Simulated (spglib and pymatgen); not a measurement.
## Er$_{20}$Si$_{12}$C in P2/m

Space group P2/m (No. 10); a = 6.2950 Å, b = 14.4282 Å, c = 8.3308 Å, α = γ = 90.00°, β = 90.04°

```json
[
 {"atom": "Er", "site": "2k", "symmetry": "2", "x": "0.0000", "y": "0.3366", "z": "0.5000"},
 {"atom": "Er", "site": "2i", "symmetry": "2", "x": "0.0000", "y": "0.1706", "z": "0.0000"},
 {"atom": "Er", "site": "2j", "symmetry": "2", "x": "0.5000", "y": "0.1628", "z": "0.0000"},
 {"atom": "Er", "site": "2l", "symmetry": "2", "x": "0.5000", "y": "0.3300", "z": "0.5000"},
 {"atom": "Er", "site": "2m", "symmetry": "m", "x": "0.2265", "y": "0.0000", "z": "0.2658"},
 {"atom": "Er", "site": "2n", "symmetry": "m", "x": "0.7474", "y": "0.5000", "z": "0.2423"},
 {"atom": "Er", "site": "4o", "symmetry": "1", "x": "0.2525", "y": "0.3791", "z": "0.1209"},
 {"atom": "Er", "site": "4o", "symmetry": "1", "x": "0.2280", "y": "0.1173", "z": "0.6177"},
 {"atom": "Si", "site": "2m", "symmetry": "m", "x": "0.7616", "y": "0.0000", "z": "0.1009"},
 {"atom": "Si", "site": "2n", "symmetry": "m", "x": "0.2566", "y": "0.5000", "z": "0.3949"},
 {"atom": "Si", "site": "4o", "symmetry": "1", "x": "0.2446", "y": "0.1997", "z": "0.3008"},
 {"atom": "Si", "site": "4o", "symmetry": "1", "x": "0.7465", "y": "0.3031", "z": "0.1971"},
 {"atom": "C", "site": "1c", "symmetry": "2/m", "x": "0.0000", "y": "0.0000", "z": "0.5000"}
]
```

Question: Expand the sites to the full conventional cell.

Answer: 33 atoms, in fractional coordinates:

```
atom       x       y       z
----  ------  ------  ------
Er    0.0000  0.3366  0.5000
Er    0.0000  0.6634  0.5000
Er    0.0000  0.1706  0.0000
Er    0.0000  0.8294  0.0000
Er    0.5000  0.1628  0.0000
Er    0.5000  0.8372  0.0000
Er    0.5000  0.3300  0.5000
Er    0.5000  0.6700  0.5000
Er    0.2265  0.0000  0.2658
Er    0.7735  0.0000  0.7342
Er    0.2526  0.5000  0.7577
Er    0.7474  0.5000  0.2423
Er    0.2525  0.3791  0.1209
Er    0.2525  0.6209  0.1209
Er    0.7475  0.3791  0.8791
Er    0.7475  0.6209  0.8791
Er    0.2280  0.1173  0.6177
Er    0.2280  0.8827  0.6177
Er    0.7720  0.1173  0.3823
Er    0.7720  0.8827  0.3823
Si    0.2384  0.0000  0.8991
Si    0.7616  0.0000  0.1009
Si    0.2566  0.5000  0.3949
Si    0.7434  0.5000  0.6051
Si    0.2446  0.1997  0.3008
Si    0.2446  0.8003  0.3008
Si    0.7554  0.1997  0.6992
Si    0.7554  0.8003  0.6992
Si    0.2535  0.3031  0.8029
Si    0.2535  0.6969  0.8029
Si    0.7465  0.3031  0.1971
Si    0.7465  0.6969  0.1971
C     0.0000  0.0000  0.5000
```

The structure is the DFT-relaxed one (GGA, GGA+U or r2SCAN) of Materials Project entry mp-1225168. By spglib and pymatgen, symprec 0.01 Å.
